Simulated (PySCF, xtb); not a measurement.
C₄H₇FO, SMILES C(C1(F)CC1)O.

GFN2-xTB (xtb) at its own geometry gives an orbital gap of 9.26 eV and a dipole moment of 1.49 D.

Geometry optimised at TPSSh-D3(BJ)/def2-SVP. The values are those of a single conformer.

Task: What does PBE/def2-TZVP run with PySCF give? (Estimate from the structure and the level; the computed values follow.)

Result: gap 6.62 eV (levels -6.33 and 0.29 eV), dipole 1.43 D.
